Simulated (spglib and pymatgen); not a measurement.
```
CELL_PARAMETERS angstrom
      5.35459    -2.03160     0.00000
      5.35459     2.03160     0.00000
     -4.63153     0.00000     6.58795
ATOMIC_POSITIONS crystal
  Eu 0.94641 0.38419 0.76571
  Eu 0.61581 0.05359 0.23429
  B  0.27588 0.72412 0.50000
  B  0.63650 0.07268 0.68693
  B  0.92732 0.36350 0.31307
  B  0.52930 0.52394 0.12023
  B  0.47606 0.47070 0.87977
  Os 0.39853 0.86699 0.40443
  Os 0.13301 0.60147 0.59557
  Os 0.99626 0.00374 0.00000
```

Compute the reciprocal basis b1, b2, b3 (a_i·b_j = 2π δ_ij).

rows in 1/Å:
```
 0.5867  -1.5464   0.4125
 0.5867   1.5464   0.4125
 0.0000   0.0000   0.9537
```

Zone volume 1.731 Å⁻³.

Reduce the Γ-centred 12×12×7 Monkhorst–Pack mesh by symmetry and time reversal: how many points are left?

277 of 1008.

Coordinates from mp-582389 of the Materials Project (computed, not measured). (spglib and pymatgen; tolerance 0.01 Å.)
